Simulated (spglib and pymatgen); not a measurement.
# CdAu: one structure

An unreduced description of a crystal follows.

```cif
data_AuCd
_chemical_formula_sum 'Au1 Cd1'
_space_group_name_H-M_alt 'P 1'
_space_group_IT_number 1
_cell_length_a 3.36096
_cell_length_b 5.82135
_cell_length_c 4.75312
_cell_angle_alpha 90.000
_cell_angle_beta 45.000
_cell_angle_gamma 54.736
loop_
_space_group_symop_operation_xyz
  'x, y, z'
loop_
_atom_site_label
_atom_site_type_symbol
_atom_site_fract_x
_atom_site_fract_y
_atom_site_fract_z
_atom_site_occupancy
Au1 Au 0.11077 0.69823 0.48849 1
Cd1 Cd 0.11077 0.19823 0.48849 1
```

Question: Find the space group, the conventional cell and the occupied Wyckoff positions.

Answer: Cubic, point group m-3m, Pearson symbol cP2, CsCl type structure; the primitive cell holds 2 atoms. Sites, in one of the equivalent choices of origin:

Space group Pm-3m (No. 221); a = b = c = 3.3610 Å, α = β = γ = 90.00°

```
atom  site  symmetry       x       y       z
----  ----  --------  ------  ------  ------
Cd      1a      m-3m  0.0000  0.0000  0.0000
Au      1b      m-3m  0.5000  0.5000  0.5000
```

Structure: Materials Project mp-2757, relaxed with DFT. By spglib and pymatgen, symprec 0.01 Å.
